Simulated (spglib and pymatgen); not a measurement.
# Pr(P3Os)4 in Im-3

```cif
data_Os8P24Pr2
_chemical_formula_sum 'Pr2 P24 Os8'
_space_group_name_H-M_alt 'Im-3'
_space_group_IT_number 204
_space_group_name_Hall '-I 2 2 3'
_cell_length_a 8.09944
_cell_length_b 8.09944
_cell_length_c 8.09944
_cell_angle_alpha 90.000
_cell_angle_beta 90.000
_cell_angle_gamma 90.000
loop_
_atom_site_label
_atom_site_type_symbol
_atom_site_symmetry_multiplicity
_atom_site_Wyckoff_symbol
_atom_site_fract_x
_atom_site_fract_y
_atom_site_fract_z
_atom_site_occupancy
Pr1 Pr 2 a 0.00000 0.00000 0.00000 1
P1 P 24 g 0.00000 0.35745 0.14310 1
Os1 Os 8 c 0.25000 0.25000 0.25000 1
```

Q: Can this crystal be polar, piezoelectric or chiral, and how many independent tensor components has it?

A: 
- Point group: m-3
- Centre of inversion: yes
- Chiral (Sohncke) group: no
- Spontaneous polarisation: forbidden
- Dielectric tensor: 1 independent; non-zero ε11, ε22, ε33
- Piezoelectric tensor: all zero
- Elastic tensor: 3 independent; non-zero C11, C12, C13, C22, C23, C33, C44, C55, C66

(Cartesian frame: a along x, b in the xy plane; Voigt indices.)

The structure is the DFT-relaxed one (GGA, GGA+U or r2SCAN) of Materials Project entry mp-1188990. By spglib and pymatgen, symprec 0.01 Å.
